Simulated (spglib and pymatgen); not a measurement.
Space group Cmcm (No. 63); a = 14.7996 Å, b = 5.9321 Å, c = 5.9261 Å, α = β = γ = 90.00°

```json
[
 {"atom": "Sr", "site": "8g", "symmetry": "..m", "x": "0.3590", "y": "0.2529", "z": "0.2500"},
 {"atom": "Mg", "site": "4c", "symmetry": "m2m", "x": "0.0000", "y": "0.2586", "z": "0.2500"}
]
```

Problem. List the spots of the zero-order Laue zone for the beam along [111].

Solution. one of each Friedel pair, out to 0.73 1/Å (kinematic intensities, thin crystal, no double diffraction; above 0.5 % of the strongest):

```tsv
hkl	g (1/Å)	d (Å)	I (%)
0 2 -2	0.477	2.096	100
4 -2 -2	0.548	1.824	28
4 -4 0	0.726	1.377	16
4 0 -4	0.727	1.375	16
```

Structure: Materials Project mp-1094281, relaxed with DFT. (spglib and pymatgen; tolerance 0.01 Å.)
